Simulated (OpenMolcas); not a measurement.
System: Fe3+ replacing Al in AlN (F-43m; local symmetry -43m; 4 N at a mean 1.95 Å, set by rule; embedded first-shell cluster with model potentials and fitted point charges, unrelaxed, no charge compensation).

Problem. Predict the magnetic properties that state-averaged CASSCF(5,5) on the 3d orbitals, ANO-RCC-VDZP, scalar-relativistic DKH2, RICD integrals (OpenMolcas 26.06), spin-orbit RASSI and SINGLE_ANISO gives: g values of the spin multiplet S = 5/2, χT at 300 K, χT at 10 K, powder magnetisation at 2 K and 7 T.

Solution. 
| Property | Value |
|---|---|
| g values of the spin multiplet S = 5/2 | 2.002 (isotropic) |
| χT at 300 K | 4.39 cm³ K/mol |
| χT at 10 K | 4.39 cm³ K/mol |
| Powder magnetisation at 2 K and 7 T | 4.99 μB |

Ligand-to-metal charge-transfer configurations lie outside the minimal active space. All energies are vertical, at one fixed geometry that need not be a minimum. The host is partly covalent, so formal ionic charges are a crude embedding. CASSCF on this space leaves out dynamic correlation. The host cell is one database entry for this formula and may be an uncommon or hypothetical structure.
